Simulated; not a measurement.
## How far to go with zone-centre phonons against the mesh: VN (P-6m2, 2 atoms in the cell)

```
CELL_PARAMETERS angstrom
      2.72570     0.00000     0.00000
     -1.36285     2.36052     0.00000
      0.00000     0.00000     2.63343
ATOMIC_POSITIONS crystal
  V  0.66667 0.33333 0.00000
  N  0.33333 0.66667 0.50000
```

Level of theory: LDA (PW92), default PAW files made with PBE (plane waves).

Base settings: basis.ecutwfc = 420 eV; kpoints.mp_grid.grid = 14 14 12; hamiltonian.xc = lda; hamiltonian.pseudopotentials = {kind: paw} (the program's default PAW files); scf.occupations.method = gaussian; scf.occupations.width = 0.1 eV.

In this ladder: phonons.method = dfpt.

Frequencies are those of the unrelaxed cell, without the LO-TO term of polar crystals.

Only quantities that move along the ladder and can be compared are tabulated.

Core times come from one kind of shared machine, to one figure; runs under 30 s give none.

The starting cell comes from a database of computed structures (which also holds hypothetical and non-ambient phases and stackings), without a prior relaxation at this level. Its lattice was rescaled by up to half a per cent. Spin polarisation is off, so a magnetic state, if there is one, cannot be reached. In the base run, with a pressure of about -14 GPa the cell is away from its equilibrium volume at this level.

```csv
kpoints.mp_grid.grid,highest zone-centre frequency (cm⁻¹),core time / last (rough)
4 4 3,590.8,–
5 5 4,552.7,–
6 6 5,595.7,–
7 7 6,593.4,–
9 9 8,590.4,–
11 11 10,585.0,–
13 13 12,584.0,0.05
16 16 15,585.0,0.06
20 20 18,585.0,0.2
25 25 23,585.6,0.3
31 31 28,585.5,1
```

Coarsest kpoints.mp_grid.grid that holds the highest zone-centre frequency within 2 cm⁻¹ of the last step, with all finer ones: 11 11 10; the step before is off by 4.9 cm⁻¹.

Keys are those of the program.
